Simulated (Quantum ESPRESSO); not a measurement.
Quick settings and what they miss: AlFe3 (P1, 4 atoms in the cell)

Self-consistent single point.

```
CELL_PARAMETERS angstrom
      3.63929     0.00000     0.00000
      0.00000     3.63929     0.00000
      0.00000     0.00000     3.63929
ATOMIC_POSITIONS crystal
  Al 0.00086 0.99692 0.99932
  Fe 0.00244 0.50343 0.50211
  Fe 0.50163 0.00235 0.49362
  Fe 0.49508 0.49730 0.00494
```
Moments meant for the start (each program seeds them in its own way; μB, in the order of the atoms Al Fe Fe Fe): 0.0 4.0 4.0 4.0.

Computed with PBEsol, PSlibrary PAW (PBE) pseudopotentials (plane waves; Quantum ESPRESSO 7.5).

Base settings: ecutwfc = 55 Ry; ecutrho = 330 Ry; occupations = smearing; smearing = cold; degauss = 0.0036749 Ry; nspin = 2; input_dft = pbesol; potentials = {Al: Al.pbe-n-kjpaw_psl.1.0.0.UPF, Fe: Fe.pbe-n-kjpaw_psl.1.0.0.UPF}; K_POINTS = automatic 5 5 5 0 0 0; conv_thr = 1e-09 Ry; mixing_beta = 0.3.

Tight run (finer mesh or higher cutoff; not a proven limit): ecutwfc: 55 Ry → 77 Ry; ecutrho: 330 Ry → 462 Ry; conv_thr: 1e-09 Ry → 7.3e-11 Ry; K_POINTS: automatic 5 5 5 0 0 0 → automatic 7 7 7 0 0 0. It gave Fermi level (on the code's own zero) 11.90 eV; pressure -5.34 GPa; largest force (vector length) 0.317 eV/Å; size of the cell's spin moment 6.84 μB; site moments (μB, in the program's spheres or projections) Al -0.10, Fe 2.32, Fe 2.32, Fe 2.32.

Quick runs, as changes from the base:
- A: the base itself
- B: ecutwfc: 55 Ry → 38 Ry; ecutrho: 330 Ry → 228 Ry; K_POINTS: automatic 5 5 5 0 0 0 → automatic 4 4 4 0 0 0

The count of work is k-points × plane waves × bands × iterations; it is no time. Core times come from one kind of shared machine and are given to one figure; runs under 30 s give none.

The starting cell comes from a database of computed structures (which also holds hypothetical and non-ambient phases and stackings), without a prior relaxation at this level. Its atoms were displaced at random from the sites of space group no. 221. The magnetic order is the one reached from the typed start; others were not searched systematically. In the base run, with a pressure of about -7 GPa the cell is away from its equilibrium volume at this level. Without a gap this mesh is coarse (it stands for a supercell whose shortest vector is 18 Å).

```
run  energy less tight (meV/atom)  pressure less tight (GPa)  largest miss in a force vector (eV/Å)  size of the net moment less tight (μB/atom)  count of work / tight  core time / tight (rough)
---  ----------------------------  -------------------------  -------------------------------------  -------------------------------------------  ---------------------  -------------------------
A                             8.6                      -1.89                                  0.017                                        -0.09                  0.094                        0.2
B                            35.3                      -0.28                                  0.022                                        -0.02                  0.048                       0.09
```

Among the runs at the tight run's level, the energy misses run from 8.6 to 35.3 meV/atom.

Left out of this page: 3 runs of the series outside the window shown, repeating another row's setting, or not comparable; 1 run of the series failed or unconverged.
